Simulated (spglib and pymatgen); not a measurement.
Simulated powder pattern, Cu Kα1, λ = 1.54056 Å (kinematic, ideal powder, no thermal factors, no anomalous dispersion; the 14 strongest lines at most, above 1 %, up to 2θ = 90°):

```csv
2θ (°),I/Imax (%)
16.38,39
23.24,9.7
28.48,15
32.80,11
37.14,56
43.75,100
47.51,18
50.53,5.7
50.59,17
55.93,8.1
61.38,12
69.45,5.6
74.34,5.4
76.37,25
```

Q: To which candidate does the pattern belong?
(A) Ca(Ni2Sn)2, I4/mcm (No. 140), a = b = 7.6491 Å, c = 7.7859 Å, α = β = γ = 90.00°
(B) Y2Ni2Sn, Immm (No. 71), a = 4.2715 Å, b = 5.5957 Å, c = 8.2928 Å, α = β = γ = 90.00°
(C) Dy2Ni2Sn, Immm (No. 71), a = 4.2558 Å, b = 5.6008 Å, c = 8.2229 Å, α = β = γ = 90.00°
(D) Ca3SnH2, Cmcm (No. 63), a = 8.8408 Å, b = 11.4180 Å, c = 5.2384 Å, α = β = γ = 90.00°

A: A, Ca(Ni2Sn)2, I4/mcm (No. 140), a = b = 7.6491 Å, c = 7.7859 Å, α = β = γ = 90.00°

Other candidates: Y2Ni2Sn, DFT-relaxed, Materials Project mp-1068331; Ca3SnH2, DFT-relaxed, Materials Project mp-984605; Dy2Ni2Sn, DFT-relaxed, Materials Project mp-1207036.

The structure is the DFT-relaxed one (GGA, GGA+U or r2SCAN) of Materials Project entry mp-510484. Analysis: spglib and pymatgen, 0.01 Å.
